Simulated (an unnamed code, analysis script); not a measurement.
## Energy of spin spirals in EuAl2Si2: starting state

unnamed code; unnamed-code DFT, two collinear spin channels, from typed moments; PBE+U, PAW default.

The work starts on two spin channels, which tell the size of the moments.

input.yaml reads:

```yaml
crystal:
  lattice:
    - [4.181, 0.0, 0.0]
    - [-2.0905, 3.6208522132, 0.0]
    - [0.0, 0.0, 7.259]
  atoms:
    - { symbol: Eu, position: [0.0, 0.0, 0.0], spin: 7.0 }
    - { symbol: Al, position: [0.3333333333, 0.6666666667, 0.6298] }
    - { symbol: Al, position: [0.6666666667, 0.3333333333, 0.3702] }
    - { symbol: Si, position: [0.3333333333, 0.6666666667, 0.2617] }
    - { symbol: Si, position: [0.6666666667, 0.3333333333, 0.7383] }
magnetization:
  spin_polarized: true
kpoints:
  mp_grid: { grid: [8, 8, 4] }
hamiltonian:
  xc: pbe
  hubbard: { sites: [{ species: Eu, l: f, u_eff: 6.0 }] }
scf:
  occupations: { method: fermi_dirac, width: 0.05 }
  max_iter: 120
  convergence: { dr2_threshold: 1.0e-08 }
output:
  write_density: true
  write_potential: true
  elf: true
  volumetric_format: npy
```

On the command line:

```
$ dft run input.yaml --threads 1 --pin off --max-ram 2048MiB --backend cpu --events-out ev --progress --plain --runs-dir out
```

Q: Predict the spin moment in the atom's sphere.

By Hund's rule a half-filled 4f shell holds seven parallel spins, so Eu carries about 7 μB. The site moments add up to 6.80 μB, near the cell's 7.02 μB; the rest lies between the atoms. Symmetry leaves 3 kinds of site among the 5 atoms, and equivalent atoms carry values of equal size.

Valence density in the ac plane at fractional y = 0.333, with atoms of Al and Si within 0.2 Å of it. It is the smooth field of the valence electrons, not physical close to the nuclei.

ELF in the ac plane at fractional y = 0.333, with atoms of Al and Si within 0.2 Å of it.

Spin moment in the atom's sphere by atom:

| atom | spin moment in the atom's sphere (μB) |
| --- | --- |
| Eu1 | 6.87 |
| Al2 | -0.01 |
| Al3 | -0.01 |
| Si4 | -0.03 |
| Si5 | -0.03 |

Tables count atoms from 1; parts of the log count from 0.

Spin density in the ac plane at fractional y = 0.333, with atoms of Al and Si within 0.2 Å of it.

Ten even steps from '_' (-1.05 × 1e-2 e/Å³) to '@' (3.90 × 1e-2 e/Å³), each cell a mean:
```
++##%%%%**==----::::::----==
++******++==--::::::::::----
==========--::....__....::--
----------::::..________..::
::------::::..__________..::
::::::::::....__............
::::::::::..................
..::::::..........::........
..::::::....................
..::::::::..................
::::::::::......::::::......
::::::::::::::::::::::::::::
::::::::::::::::::::::::::::
..::::::::....::::::::::....
..::::::........::::::......
..::::::........::::::......
..::::::::........::........
::::::::::::....::::::......
::::::::::::::::::::::::::::
----------::::::::::::::::::
--======--------::::::::----
==++++++====----------------
++##%%##**==--------------==
**%%@@@@**++==------------==
```
Columns run along a (4.2 Å), rows up along c (7.3 Å). Atoms in or near the plane, at fractional coordinates: Al at (0.67, 0.37), Si at (0.67, 0.74).

Ten even steps from '0' (0.05 e/Å³) to '9' (0.39 e/Å³), each cell a mean:
```
24542111111111
22332122333321
11111235777642
21112358999964
32112489867985
42223599413897
43224699413797
43223589757996
32223468999975
22112346788653
11111234666532
11111234555432
11111233333332
21112233111233
32223342000144
43334453100245
44444554212355
44444444323444
44444333222233
33433211111112
23332110000001
23432100000001
24552100000000
24653100000001
```
Columns run along a (4.2 Å), rows up along c (7.3 Å). Atoms in or near the plane, at fractional coordinates: Al at (0.67, 0.37), Si at (0.67, 0.74).

Ten even steps from '_' (0.05) to '@' (0.86), each cell a mean:
```
__..::..____..--++****==..__
____________--**%%@@%%##--..
..________::**%%@@@@@@@@##==
--..____::++%%@@@@%%@@@@%%**
**--..::++##@@%%**++++##@@%%
##++--==##%%@@##==++==++%%@@
%%**==++##%%%%**::--::==%%@@
##**==++##%%%%##==::--**%%%%
**++--==**##%%%%##****##%%%%
++--::--==**####%%%%%%%%##**
--::::::--==**##%%%%%%##**++
--::::::----++**%%%%%%##++==
----::::--==++++======++++==
====--====++++::______..==++
**++==++**##**::__::____++##
##******##%%##--__..__..##%%
%%##**##%%%%%%**..____==%%%%
%%######%%%%%%##==::--**%%%%
####**######****==--==++**##
++========++====--::----====
............::............::
____..______________________
__......____________________
__..::::________::::::..____
```
Columns run along a (4.2 Å), rows up along c (7.3 Å). Atoms in or near the plane, at fractional coordinates: Al at (0.67, 0.37), Si at (0.67, 0.74).

Measured cost of this study's runs, whether or not they are used above (unnamed code, EuAl2Si2, 5 atoms, cutoff 420 eV), on shared hosts:

| run | level | k-mesh | hardware | runs | wall time |
| --- | --- | --- | --- | --- | --- |
| SCF | PBE+U, spin-polarised | 8×8×4 | 1 thread of Arm Neoverse V2 | 1 | 28 s |
| SCF, from a saved state | PBE+U, spin-polarised | 11×11×6 | 4 threads of Arm Neoverse V2 | 1 | 6.5 s |
| SCF, from a saved state | PBE+U, spin spiral | 12×12×4 | 4 threads of Arm Neoverse V2 | 6 | 6.9 to 9.1 min each |
| SCF, from a saved state (stopped at its time limit) | PBE+U, spin spiral | 12×12×4 | 4 threads of Arm Neoverse V2 | 1 | 8 min |

Each time is that of one step. Some steps read the files of earlier runs, which need not all be listed here.

[Logs and program files are shortened in this print: banners, set-up blocks, solver, clock and traceback lines can be left out without a mark of their own.]

[Logs are printed without paths, hosts, clocks, repeated set-up lines and the standing remarks that a program may print on its own settings, such as how far it seeks lower states.]

[Hosts, paths, dates, database ids (printed as entryN), source tags and the programs' standing remarks are cut or masked in the printed files.]
